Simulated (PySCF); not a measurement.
Gas-phase reaction: Sn2O2 + H2O2 → 2 SnO2 + H2

Computed with PySCF (xtb for GFN2) and rigid-rotor harmonic-oscillator thermochemistry at 1 bar. S°(298 K) at PBE0/def2-TZVP differs from the NASA 1993 table for H2O2 (-8 J/mol/K); whether the harmonic model or the table's entry is off was not settled. † marks an energy on the PBE0/def2-TZVP geometry and frequencies; other levels use their own. All species are closed-shell singlets. Sn: scalar-relativistic def2 core potential, no spin-orbit coupling. No R ln 2 is added for the mirror-image form of H2O2. Sn2O2, SnO2: computed as isolated molecules; such fragments, hydroxides, amides, oligomers or adducts are transient or little studied in the gas. The harmonic model lacks anharmonicity and excited electronic states, which grow with temperature; levels with a mode under 35 cm⁻¹ are left out. Internal rotation in H2O2 is treated as a harmonic vibration of one conformer, which makes the entropy rough. Warning, point group unlike the PBE0 one: H2O2 (GFN2-xTB).

ΔH° and ΔS° at 298 K: BLYP/def2-TZVP† 363 kJ, 101 J/K; GFN2-xTB 430 kJ, 106 J/K; PBE/def2-SVP 465 kJ, 101 J/K; PBE/def2-TZVP† 388 kJ, 101 J/K; PBE0/def2-SVP† 572 kJ, 101 J/K.

Question: With the heat capacities included, give log10 K (1 bar) at 500, 600, 1000, 1800, 2500 K from BLYP/def2-TZVP†, GFN2-xTB, PBE/def2-SVP, PBE/def2-TZVP†, PBE0/def2-SVP†.

Answer: 
```tsv
T (K)	BLYP/def2-TZVP†	GFN2-xTB	PBE/def2-SVP	PBE/def2-TZVP†	PBE0/def2-SVP†
500	-32.6	-39.2	-43.2	-35.1	-54.3
600	-26.2	-31.7	-35.0	-28.3	-44.3
1000	-13.3	-16.6	-18.6	-14.6	-24.2
1800	-4.6	-6.4	-7.6	-5.3	-10.7
2500	-1.6	-2.8	-3.8	-2.1	-5.9
```
